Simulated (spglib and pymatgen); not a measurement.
SrH$_{2}$I$_{2}$O in Pnma

Space group Pnma (No. 62); a = 12.690 Å, b = 4.556 Å, c = 9.818 Å, α = 90.00°, β = 90.00°, γ = 90.00°

```json
[
 {"atom": "Sr", "site": "4c", "symmetry": ".m.", "x": "0.1981", "y": "0.2500", "z": "0.1222"},
 {"atom": "H", "site": "4c", "symmetry": ".m.", "x": "0.1246", "y": "0.2500", "z": "0.6846"},
 {"atom": "H", "site": "4c", "symmetry": ".m.", "x": "0.1506", "y": "0.2500", "z": "0.5296"},
 {"atom": "I", "site": "4c", "symmetry": ".m.", "x": "0.3970", "y": "0.2500", "z": "0.3897"},
 {"atom": "I", "site": "4c", "symmetry": ".m.", "x": "0.1081", "y": "0.7500", "z": "0.3566"},
 {"atom": "O", "site": "4c", "symmetry": ".m.", "x": "0.1843", "y": "0.2500", "z": "0.6200"}
]
```

Q: Expand the sites to the full conventional cell.

A: 24 atoms, in fractional coordinates:

```tsv
atom	x	y	z
Sr	0.1981	0.2500	0.1222
Sr	0.3019	0.7500	0.6222
Sr	0.6981	0.2500	0.3778
Sr	0.8019	0.7500	0.8778
H	0.1246	0.2500	0.6846
H	0.3754	0.7500	0.1846
H	0.6246	0.2500	0.8154
H	0.8754	0.7500	0.3154
H	0.1506	0.2500	0.5296
H	0.3494	0.7500	0.0296
H	0.6506	0.2500	0.9704
H	0.8494	0.7500	0.4704
I	0.1030	0.7500	0.8897
I	0.3970	0.2500	0.3897
I	0.6030	0.7500	0.6103
I	0.8970	0.2500	0.1103
I	0.1081	0.7500	0.3566
I	0.3919	0.2500	0.8566
I	0.6081	0.7500	0.1434
I	0.8919	0.2500	0.6434
O	0.1843	0.2500	0.6200
O	0.3157	0.7500	0.1200
O	0.6843	0.2500	0.8800
O	0.8157	0.7500	0.3800
```

Structure: Materials Project mp-703295, relaxed with DFT. Analysis: spglib and pymatgen, 0.01 Å.
